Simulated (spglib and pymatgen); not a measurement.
## Ru3Rh in P6₃/mmc

```cif
data_Rh2Ru6
_chemical_formula_sum 'Ru6 Rh2'
_space_group_name_H-M_alt 'P63/mmc'
_space_group_IT_number 194
_space_group_name_Hall '-P 6c 2c'
_cell_length_a 5.41133
_cell_length_b 5.41133
_cell_length_c 4.28542
_cell_angle_alpha 90.000
_cell_angle_beta 90.000
_cell_angle_gamma 120.000
loop_
_atom_site_label
_atom_site_type_symbol
_atom_site_symmetry_multiplicity
_atom_site_Wyckoff_symbol
_atom_site_fract_x
_atom_site_fract_y
_atom_site_fract_z
_atom_site_occupancy
Ru1 Ru 6 h 0.16664 0.33328 0.25000 1
Rh1 Rh 2 d 0.66667 0.33333 0.25000 1
```

### Question
Decompose the zone-centre vibrations into irreducible representations and say which are IR or Raman active.

### Answer
Point group 6/mmm, 8 atoms in the primitive cell, 24 modes. Γ = A1g + A2g + 2B1g + E1g + 3E2g + 2A2u + B1u + B2u + 3E1u + E2u. Acoustic: A2u + E1u. IR active: A2u + 2E1u. Raman active: A1g + E1g + 3E2g. Silent: A2g + 2B1g + B1u + B2u + E2u. (Labels as in phonopy's character tables, standard setting.)

### Question
Can this crystal be polar, piezoelectric or chiral, and how many independent tensor components has it?

### Answer
* **Point group**: 6/mmm
* **Centre of inversion**: yes
* **Chiral (Sohncke) group**: no
* **Spontaneous polarisation**: forbidden
* **Dielectric tensor**: 2 independent; non-zero ε11, ε22, ε33
* **Piezoelectric tensor**: all zero
* **Elastic tensor**: 5 independent; non-zero C11, C12, C13, C22, C23, C33, C44, C55, C66

(Cartesian frame: a along x, b in the xy plane; Voigt indices.)

The structure is the DFT-relaxed one (GGA, GGA+U or r2SCAN) of Materials Project entry mp-1186926. (spglib and pymatgen; tolerance 0.01 Å.)
